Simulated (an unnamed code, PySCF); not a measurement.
Dissociation curve of SMILES CF, singlet. The C1–H5 bond (C1 also carries F, H, H; H5 carries nothing else) is pulled apart rigidly from the PBE0/def2-TZVP optimised geometry.

UKS-B3LYP/6-31G* = PySCF 2.14.0 with unrestricted B3LYP/6-31G*, spherical d; RKS-B3LYP/LANL2DZ = PySCF 2.14.0 with restricted B3LYP/LANL2DZ; RHF/cc-pVTZ (unnamed code); MRCISD+Q = unnamed code with FIC MRCISD+Q on CASSCF(2,2)/cc-pVTZ, frozen core.

Energies relative to the lowest point of each curve near equilibrium, in kcal/mol:

```json
[
 {"R / Å": "0.87", "UKS-B3LYP/6-31G*": "31.4", "RKS-B3LYP/LANL2DZ": "31.9", "RHF": "28.2"},
 {"R / Å": "0.93", "UKS-B3LYP/6-31G*": "14.8", "RKS-B3LYP/LANL2DZ": "15.1", "RHF": "12.6"},
 {"R / Å": "0.98", "UKS-B3LYP/6-31G*": "6.5", "RKS-B3LYP/LANL2DZ": "6.7", "RHF": "5.0"},
 {"R / Å": "1.05", "UKS-B3LYP/6-31G*": "0.9", "RKS-B3LYP/LANL2DZ": "0.9", "RHF": "0.4"},
 {"R / Å": "1.09", "UKS-B3LYP/6-31G*": "0.0", "RKS-B3LYP/LANL2DZ": "0.0", "RHF": "0.0"},
 {"R / Å": "1.14", "UKS-B3LYP/6-31G*": "0.6", "RKS-B3LYP/LANL2DZ": "0.6", "RHF": "1.3"},
 {"R / Å": "1.17", "UKS-B3LYP/6-31G*": "1.8", "RKS-B3LYP/LANL2DZ": "1.7", "RHF": "2.8"},
 {"R / Å": "1.19", "UKS-B3LYP/6-31G*": "2.7", "RKS-B3LYP/LANL2DZ": "2.7", "RHF": "4.1"},
 {"R / Å": "1.96", "UKS-B3LYP/6-31G*": "75.5", "RKS-B3LYP/LANL2DZ": "77.1", "RHF": "91.4"},
 {"R / Å": "2.39", "UKS-B3LYP/6-31G*": "99.3", "RKS-B3LYP/LANL2DZ": "108.9", "RHF": "131.0"},
 {"R / Å": "3.01", "UKS-B3LYP/6-31G*": "108.5", "RKS-B3LYP/LANL2DZ": "137.3", "RHF": "170.5"},
 {"R / Å": "3.26", "UKS-B3LYP/6-31G*": "109.6", "RKS-B3LYP/LANL2DZ": "144.7", "RHF": "182.0"}
]
```

Q: Estimate the MRCISD+Q values at these points.

A: 0.87: 29.3; 0.93: 13.5; 0.98: 5.7; 1.05: 0.6; 1.09: 0.0; 1.14: 0.9; 1.17: 2.1; 1.19: 3.2; 1.96: 74.5; 2.39: 97.7; 3.01: 109.4; 3.26: 110.8 (kcal/mol).

The unrestricted determinant behind UKS-B3LYP/6-31G* is spin-contaminated at 2.17 to 3.84 Å (<S²> up to 1.0, against 0.00 for a pure singlet). The restricted form behind RKS-B3LYP/LANL2DZ, RHF keeps the bonding electrons paired and can't separate into open-shell fragments.
